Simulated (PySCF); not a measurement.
Gas-phase reaction: 2 SnH3F + 2 H2O → SnH2F2 + Sn(OH)2 + 3 H2

Computed with PySCF and rigid-rotor harmonic-oscillator thermochemistry at 1 bar. † marks an energy on the PBE0/def2-TZVP geometry and frequencies; other levels use their own. MP2 and CCSD(T) freeze the core. All species are closed-shell singlets. Sn: scalar-relativistic def2 core potential, no spin-orbit coupling. SnH3F, SnH2F2, Sn(OH)2: computed as isolated molecules; such fragments, hydroxides, amides, oligomers or adducts are transient or little studied in the gas. MP2 isn't extrapolated to the basis-set limit; its ΔH°(298 K) is -47.2 kJ in def2-SVP and -79.1 kJ in def2-TZVPP. CCSD(T) isn't extrapolated to the basis-set limit; its ΔH°(298 K) is -33.1 kJ in def2-SVP and -51.9 kJ in def2-TZVPP. The harmonic model lacks anharmonicity and excited electronic states, which grow with temperature; levels with a mode under 35 cm⁻¹ are left out. Internal rotation in Sn(OH)2 is treated as a harmonic vibration of one conformer, which makes the entropy rough.

```tsv
level	ΔE electronic, kJ	ΔH°(298 K), kJ	ΔS°(298 K), J/K	ΔG°(1600 K), kJ
BLYP/def2-TZVP†	-100	-126	72	-280
CCSD(T)/def2-TZVPP†	-26	-52	72	-205
M06-2X/def2-TZVP†	-77	-103	72	-256
MP2/def2-TZVPP†	-53	-79	72	-233
PBE/def2-TZVP†	-64	-90	72	-243
PBE0/def2-TZVP	-26	-52	72	-206
LDA/def2-TZVP†	-19	-45	72	-199
ωB97M-V/def2-TZVP†	-41	-67	72	-220
```
ΔH° is lowest at BLYP/def2-TZVP† and highest at LDA/def2-TZVP†. No reference value is set beside these.
